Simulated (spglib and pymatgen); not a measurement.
**VPt in Pmma**

Space group Pmma (No. 51); a = 4.3927 Å, b = 2.6824 Å, c = 4.7722 Å, α = β = γ = 90.00°

```json
[
 {"atom": "V", "site": "2e", "symmetry": "mm2", "x": "0.2500", "y": "0.0000", "z": "0.1705"},
 {"atom": "Pt", "site": "2f", "symmetry": "mm2", "x": "0.2500", "y": "0.5000", "z": "0.6805"}
]
```

Problem. List all atoms of the conventional cell.

Solution. 4 atoms, in fractional coordinates:

```tsv
atom	x	y	z
V	0.2500	0.0000	0.1705
V	0.7500	0.0000	0.8295
Pt	0.2500	0.5000	0.6805
Pt	0.7500	0.5000	0.3195
```

Coordinates from mp-1017531 of the Materials Project (computed, not measured). Analysis: spglib and pymatgen, 0.01 Å.
